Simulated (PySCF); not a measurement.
Gas-phase reaction: AlH + 4 OH ⇌ Al(OH)3 + H2O

Computed with PySCF and rigid-rotor harmonic-oscillator thermochemistry at 1 bar. † marks an energy on the PBE0/def2-TZVP geometry and frequencies; other levels use their own. CCSD(T) freezes the core. Open shells (unrestricted): OH (multiplicity 2); the rest are closed-shell singlets. Spin-orbit splitting is ignored; it lowers the true energy and changes the entropy of OH. Al(OH)3: computed as isolated molecules; such fragments, hydroxides, amides, oligomers or adducts are transient or little studied in the gas. CCSD(T) isn't extrapolated to the basis-set limit.

CCSD(T)/def2-TZVPP† gives ΔH°(298 K) = -1580 kJ.

What do LDA/def2-TZVP†, PBE0/def2-SVP†, PBE/def2-SVP give?

LDA/def2-TZVP†: -1862 kJ; PBE0/def2-SVP†: -1550 kJ; PBE/def2-SVP: -1605 kJ. For scale, ΔH°(298 K) is -1580 kJ at this level, -1593 kJ at ωB97M-V/def2-TZVP†, and runs from -2164 to -1095 kJ over the 20 levels computed.
